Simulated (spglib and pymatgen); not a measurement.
Ho(AlGe)2: one structure

Here is the system:

```
CELL_PARAMETERS angstrom
      4.22621     0.00000     0.00000
     -2.11310     3.66001     0.00000
      0.00000     0.00000     6.59480
ATOMIC_POSITIONS crystal
  Ho 0.00000 0.00000 0.50000
  Al 0.33333 0.66667 0.14490
  Al 0.66667 0.33333 0.85510
  Ge 0.33333 0.66667 0.75788
  Ge 0.66667 0.33333 0.24212
```

**Question.** Determine the space group and list the independent atoms.

**Answer.** Trigonal, point group -3m, Pearson symbol hP5; the primitive cell holds 5 atoms. Sites, in one of the equivalent choices of origin:

Space group P-3m1 (No. 164); a = b = 4.226 Å, c = 6.595 Å, α = β = 90.00°, γ = 120.00°

```
atom  site  symmetry       x       y       z
----  ----  --------  ------  ------  ------
Ho      1b      -3m.  0.0000  0.0000  0.5000
Al      2d       3m.  0.3333  0.6667  0.1449
Ge      2d       3m.  0.6667  0.3333  0.2421
```

The structure is the DFT-relaxed one (GGA, GGA+U or r2SCAN) of Materials Project entry mp-1207012. Analysis: spglib and pymatgen, 0.01 Å.
